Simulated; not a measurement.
# Gate voltage at the highest density: 2H-WSe2 under 1T-SiSTe, AA'

A layer charged from two gates alike needs a voltage that grows with the carrier density; the slope is e over the total capacitance.

**Method.** Plane waves with PAW datasets (the program's set soft_2), PBE-D3(BJ); isolated slab, charged sheets 5 Å from the outer atoms behind model barriers, atoms held, Fermi-Dirac smearing of 0.05 eV. The voltage is that of the gates (their mean) against the layer's Fermi level, from the uncharged case, which has no gap over 0.05 eV.

```tsv
run	added electrons (10¹³ per cm²)	gate voltage (V)
run 1	1.00	0.39
run 2	3.00	1.17
run 3	10.00	?
```

Q: Estimate the withheld value from the rows shown.

Two rows fix a line: slope = (1.17 − 0.39) / (3.00 − 1.00) = 0.3900, intercept 0.0000. The capacitance is 1.602/0.3900 = 4.11 µF/cm², against 3.54 µF/cm² for plates 5 Å apart in vacuum on both sides; it is the larger, as where the added charge has its centre outside the outer atoms (not examined here). At 10.00 it gives 0.3900 × 10.00 + 0.0000 = 3.90 V, beyond the rows fitted. Rounding of the rows alone allows about ±0.040 V there; two rows can't show whether the line holds.

The run itself gives 3.75 V: a miss of −0.15 V, or 4.0 % of the value. The capacitance rises towards the highest density.

Caveats: The gates are model sheets, not atoms, and low densities sample few k-points. Spin-orbit coupling is left out, which changes the bands of elements this heavy.

Wall times in the study that this comes from, which may hold more runs than are used here (PBE-D3(BJ), SiTeWSe2S, 6 atoms, cutoff 420 eV), all on 4 threads of Arm Neoverse V1, shared host:

| run | charge | k-mesh | wall time |
| --- | --- | --- | --- |
| cell relaxation | 0 | 12×12×1 | 2.2 min |
| SCF, bands and DOS | 0 | 36×36×1 | 2.5 min |
| SCF | -0.009868 | 36×36×1 | 2.5 min |
| SCF | +0.009868 | 36×36×1 | 2.7 min |
| SCF | -0.029606 | 36×36×1 | 2.5 min |
| SCF | +0.029606 | 36×36×1 | 2.7 min |
| SCF, bands and DOS | -0.09869 | 36×36×1 | 2.6 min |
| SCF, bands and DOS | +0.09869 | 36×36×1 | 3.1 min |
| relaxation of atoms | +0.09869 | 18×18×1 | 2.2 min |
| relaxation of atoms | -0.09869 | 18×18×1 | 1.8 min |

[Logs are printed without paths, hosts, clocks, repeated set-up lines and the standing remarks that a program may print on its own settings, such as how far it seeks lower states.]
